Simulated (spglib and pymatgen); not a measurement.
Simulated powder pattern, Co Kα, λ = 1.79026 Å (kinematic, ideal powder, no thermal factors, no anomalous dispersion; the 14 strongest lines at most, above 1 %, up to 2θ = 90°):

| 2θ (°) | I/Imax (%) |
|---|---|
| 13.06 | 42 |
| 15.94 | 58 |
| 26.29 | 48 |
| 27.62 | 57 |
| 28.84 | 50 |
| 35.85 | 47 |
| 37.59 | 29 |
| 39.42 | 88 |
| 40.36 | 100 |
| 41.00 | 26 |
| 43.76 | 27 |
| 46.65 | 57 |
| 48.06 | 37 |
| 59.75 | 25 |

Q: Pick the candidate that matches the pattern.
A) Dy4Mg3Co2, P2/m (No. 10), a = 7.5635 Å, b = 3.5942 Å, c = 8.3411 Å, α = γ = 90.00°, β = 109.33°
B) DyMgIn, P-62m (No. 189), a = b = 7.4946 Å, c = 4.6581 Å, α = β = 90.00°, γ = 120.00°
C) Dy2MgCu2, P4/mbm (No. 127), a = b = 7.5966 Å, c = 3.6658 Å, α = β = γ = 90.00°
D) Pr4Mg3Co2, P2/m (No. 10), a = 7.8719 Å, b = 3.7542 Å, c = 8.5727 Å, α = γ = 90.00°, β = 109.39°

A: A, Dy4Mg3Co2, P2/m (No. 10), a = 7.5635 Å, b = 3.5942 Å, c = 8.3411 Å, α = γ = 90.00°, β = 109.33°

Other candidates: DyMgIn, DFT-relaxed, Materials Project mp-20573; Dy2MgCu2, DFT-relaxed, Materials Project mp-1205987; Pr4Mg3Co2, DFT-relaxed, Materials Project mp-1207236.

The structure is the DFT-relaxed one (GGA, GGA+U or r2SCAN) of Materials Project entry mp-1205839. Analysis: spglib and pymatgen, 0.01 Å.
